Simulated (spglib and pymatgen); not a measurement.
**Li₄Mg in R-3m**

Space group R-3m, hexagonal axes (No. 166); a = 3.0675 Å, b = 3.0675 Å, c = 38.2838 Å, α = 90.00°, β = 90.00°, γ = 120.00°

| atom | site | symmetry | x | y | z |
|---|---|---|---|---|---|
| Li | 6c | 3m | 0.0000 | 0.0000 | 0.4000 |
| Li | 6c | 3m | 0.0000 | 0.0000 | 0.2000 |
| Mg | 3a | -3m | 0.0000 | 0.0000 | 0.0000 |

In the conventional cell, repeated periodically, the Mg atom at (0.0000, 0.0000, 0.0000) of the first cell is replaced by Sc; no atom relaxes.

Problem. What space group results, and how do the sites split?

Solution. Trigonal, point group -3m (order 12, from 12), Pearson symbol hP15. (No energy is implied.) Sites in one of the equivalent settings:

Space group P-3m1 (No. 164); a = 3.067 Å, b = 3.067 Å, c = 38.284 Å, α = 90.00°, β = 90.00°, γ = 120.00°

```tsv
atom	site	symmetry	x	y	z
Li	2d	3m.	0.3333	0.6667	0.2667
Li	2d	3m.	0.3333	0.6667	0.0667
Li	2c	3m.	0.0000	0.0000	0.2000
Li	2d	3m.	0.6667	0.3333	0.1334
Sc	1a	-3m.	0.0000	0.0000	0.0000
Mg	2d	3m.	0.6667	0.3333	0.3333
Li	2c	3m.	0.0000	0.0000	0.4000
Li	2d	3m.	0.3333	0.6667	0.4667
```

Coordinates from mp-1222419 of the Materials Project (computed, not measured). (spglib and pymatgen; tolerance 0.01 Å.)
